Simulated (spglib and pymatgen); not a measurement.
Space group P-6m2 (No. 187); a = b = 4.096 Å, c = 4.067 Å, α = β = 90.00°, γ = 120.00°

| atom | site | symmetry | x | y | z |
|---|---|---|---|---|---|
| Nd | 1f | -6m2 | 0.6667 | 0.3333 | 0.5000 |
| Ni | 1c | -6m2 | 0.3333 | 0.6667 | 0.0000 |
| As | 1a | -6m2 | 0.0000 | 0.0000 | 0.0000 |

All Nd atoms are moved by 0.15 Å along [110], the rest is kept.

Q: What space group results, and how do the sites split?

A: Monoclinic, point group m (order 2, from 12), Pearson symbol mP3. Sites in one of the equivalent settings:

Space group Pm (No. 6); a = c = 4.0956 Å, b = 4.0666 Å, α = γ = 90.00°, β = 120.00°

```
atom  site  symmetry       x       y       z
----  ----  --------  ------  ------  ------
Nd      1b         m  0.7033  0.5000  0.3700
Ni      1a         m  0.3333  0.0000  0.6667
As      1a         m  0.0000  0.0000  0.0000
```

The structure is the DFT-relaxed one (GGA, GGA+U or r2SCAN) of Materials Project entry mp-1206685. Worked out with spglib and pymatgen to 0.01 Å.
